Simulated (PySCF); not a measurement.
Gas-phase reaction: COOH + C3H5 (allyl) ⇌ 2 HCHO (formaldehyde) + C2H2 (acetylene)

Computed with PySCF and rigid-rotor harmonic-oscillator thermochemistry at 1 bar. Table values come from the NASA 1993 polynomials. After a fit of one offset per element over all species, the range-separated, M06-2X, PBE0/def2-QZVP and CCSD(T)/def2-TZVPP enthalpies, where run, lie to one side of the table for COOH (+33 kJ/mol): a fault of the table's entry, another state or a shared error of the levels is possible; this was not checked at source. † marks an energy on the PBE0/def2-TZVP geometry and frequencies; other levels use their own. Open shells (unrestricted): COOH (multiplicity 2), C3H5 (allyl) (multiplicity 2); the rest are closed-shell singlets. The table's entry may be an old estimate for COOH, C3H5 (allyl) (not checked at source). Warning, spin contamination: C3H5 (allyl) (HF/def2-TZVP†).

PBE/def2-SVP gives ΔH°(298 K) = 81.3 kJ.

### Question
What does HF/def2-TZVP† give, and where does the table lie?

### Answer
HF/def2-TZVP†: 97.8 kJ. Table: 55.0 kJ.
